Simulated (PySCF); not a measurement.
Gas-phase reaction: 2 BF2OH + 2 HO2 = 2 BOF + 2 HOF + H2O2

Computed with PySCF (xtb for GFN2) and rigid-rotor harmonic-oscillator thermochemistry at 1 bar. S°(298 K) at PBE0/def2-TZVP differs from the NASA 1993 table for H2O2 (-8 J/mol/K); whether the harmonic model or the table's entry is off was not settled. † marks an energy on the PBE0/def2-TZVP geometry and frequencies; other levels use their own. MP2 and CCSD(T) freeze the core. Open shells (unrestricted): HO2 (multiplicity 2); the rest are closed-shell singlets. GFN2 has no spin-polarisation term. B3LYP is the form with VWN-RPA correlation. No R ln 2 is added for the mirror-image form of H2O2. BF2OH: computed as isolated molecules; such fragments, hydroxides, amides, oligomers or adducts are transient or little studied in the gas. MP2 isn't extrapolated to the basis-set limit; its ΔH°(298 K) is 692.3 kJ in def2-SVP and 664.9 kJ in def2-TZVPP. CCSD(T) isn't extrapolated to the basis-set limit; its ΔH°(298 K) is 718.3 kJ in def2-SVP and 705.3 kJ in def2-TZVPP. The harmonic model lacks anharmonicity and excited electronic states, which grow with temperature; levels with a mode under 35 cm⁻¹ are left out. Internal rotation in BF2OH, H2O2 is treated as a harmonic vibration of one conformer, which makes the entropy rough. Warning, point group unlike the PBE0 one: H2O2 (GFN2-xTB).

ΔH° and ΔS° at 298 K: B3LYP/def2-TZVP† 705 kJ, 126 J/K; CCSD(T)/def2-TZVPP† 705 kJ, 126 J/K; GFN2-xTB 191 kJ, 128 J/K; MP2/def2-SVP† 692 kJ, 126 J/K; PBE0/def2-TZVP 744 kJ, 126 J/K.

Task: With the heat capacities included, give log10 K (1 bar) at 600, 1200, 1800, 2000, 2500 K from B3LYP/def2-TZVP†, CCSD(T)/def2-TZVPP†, GFN2-xTB, MP2/def2-SVP†, PBE0/def2-TZVP.

Result: 
| T (K) | B3LYP/def2-TZVP† | CCSD(T)/def2-TZVPP† | GFN2-xTB | MP2/def2-SVP† | PBE0/def2-TZVP |
|---|---|---|---|---|---|
| 600 | -54.8 | -54.8 | -9.9 | -53.6 | -58.2 |
| 1200 | -24.1 | -24.1 | -1.6 | -23.5 | -25.8 |
| 1800 | -14.0 | -14.0 | 1.0 | -13.6 | -15.1 |
| 2000 | -11.9 | -11.9 | 1.6 | -11.6 | -13.0 |
| 2500 | -8.3 | -8.3 | 2.5 | -8.1 | -9.1 |
